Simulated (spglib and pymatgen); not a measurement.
## Li2Nd2Ge3 structure problem

Here is the system:

```cif
data_Ge6Li4Nd4
_chemical_formula_sum 'Li4 Nd4 Ge6'
_space_group_name_H-M_alt 'P 1'
_space_group_IT_number 1
_cell_length_a 9.60778
_cell_length_b 9.60778
_cell_length_c 6.92547
_cell_angle_alpha 90.000
_cell_angle_beta 90.000
_cell_angle_gamma 153.284
loop_
_space_group_symop_operation_xyz
  'x, y, z'
loop_
_atom_site_label
_atom_site_type_symbol
_atom_site_fract_x
_atom_site_fract_y
_atom_site_fract_z
_atom_site_occupancy
Li1 Li 0.80915 0.19085 0.43847 1
Li2 Li 0.19085 0.80915 0.56153 1
Li3 Li 0.19085 0.80915 0.93847 1
Li4 Li 0.80915 0.19085 0.06153 1
Nd1 Nd 0.55262 0.44738 0.75000 1
Nd2 Nd 0.44738 0.55262 0.25000 1
Nd3 Nd 0.34196 0.65804 0.75000 1
Nd4 Nd 0.65804 0.34196 0.25000 1
Ge1 Ge 0.93843 0.06157 0.93206 1
Ge2 Ge 0.06157 0.93843 0.06794 1
Ge3 Ge 0.06157 0.93843 0.43206 1
Ge4 Ge 0.93843 0.06157 0.56794 1
Ge5 Ge 0.72011 0.27989 0.75000 1
Ge6 Ge 0.27989 0.72011 0.25000 1
```

Task: Find the space group, the conventional cell and the occupied Wyckoff positions.

Result: Orthorhombic, point group mmm, Pearson symbol oS28; the primitive cell holds 14 atoms. Sites, in one of the equivalent choices of origin:

Space group Cmcm (No. 63); a = 4.4394 Å, b = 18.6957 Å, c = 6.9255 Å, α = β = γ = 90.00°

```
atom  site  symmetry       x       y       z
----  ----  --------  ------  ------  ------
Li      8f       m..  0.0000  0.1908  0.0615
Nd      4c       m2m  0.0000  0.5526  0.2500
Nd      4c       m2m  0.0000  0.3420  0.2500
Ge      8f       m..  0.0000  0.0616  0.5679
Ge      4c       m2m  0.0000  0.7201  0.2500
```

Structure: Materials Project mp-1104331, relaxed with DFT. By spglib and pymatgen, symprec 0.01 Å.
